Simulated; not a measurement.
# LaTaS3 (Pm-3m): the Drude term of Re ε in the infrared

Re ε of LaTaS3 (Pm-3m) at low photon energies is read from one computed spectrum; the carriers' damping was typed as γ = 0.1 eV.

The structure is cubic, space group Pm-3m (No. 221). Conventional cell: a = 4.783 Å, b = 4.783 Å, c = 4.783 Å, α = 90.00°, β = 90.00°, γ = 90.00°. Ta on site b has 6 S at 2.39 Å as nearest neighbours. Around La on site a lie 12 S at 3.38 Å. S on site c is surrounded by 2 Ta at 2.39 Å.

Method: PBE, independent particles, k-mesh 10×10×10 with interpolation inside its cells, Gaussian parameter 0.1 eV.

Launch of the response step: `dft run input.yaml --threads 4 --pin off --max-ram 8192MiB --backend cpu --events-out ev --progress --plain --runs-dir out`. The run took 76 s, on 4 threads of AMD EPYC 7R43 64-Core Processor (Zen 3), on a shared host.

```
photon energy E (eV)  wavelength (µm)    Re ε
                0.25             4.96  -317.0
                0.30             4.13  -227.6
                0.35             3.54  -170.5
                0.40             3.10  -130.7
                0.50             2.48   -78.3
                0.60             2.07   -48.0
                0.70             1.77       ?
```

A Drude term over a constant background gives Re ε = ε_b − ωp²/(E² + γ²), linear in 1/(E² + γ²).

Working, on the rows shown:

| x = 1/(E² + γ²) (eV⁻²) | y = Re ε |
| --- | --- |
| 13.7931 | -317 |
| 10 | -227.6 |
| 7.54717 | -170.5 |
| 5.88235 | -130.7 |
| 3.84615 | -78.3 |
| 2.7027 | -48 |

Means: x̄ = 7.2952, ȳ = -162.02. Σ(x − x̄)(y − ȳ) = -2043, Σ(x − x̄)² = 84.59. Slope = -2043 / 84.59 = -24.16; intercept = ȳ − slope · x̄ = 14.204. The line misses the rows shown by at most 3.1.

Problem. Fill in the last column of the withheld row.

Solution. At x = 2 the line gives y = -34.107. The run gave -30.1, so the extrapolation is off by 4, 1.4 % of the range in the table.

Refitted with all rows, the slope is -24.32 and the intercept 15.871. These give ωp = √(−slope) = 4.93 eV, against 4.89 eV from the program's Fermi-surface sum, and an intercept of 15.9. Taking the program's Drude term off the rows leaves 13 at the lowest energy and 18 at the highest, so the background isn't constant: interband transitions lie in or near the window, and neither fitted number can be trusted. The structure is a model and need not exist. The values come from a sum over the points of one k-mesh and carry its error, which is largest for Fermi-surface quantities. Spin-orbit coupling is left out.

[Logs are printed without paths, hosts, clocks, repeated set-up lines and the standing remarks that a program may print on its own settings, such as how far it seeks lower states.]
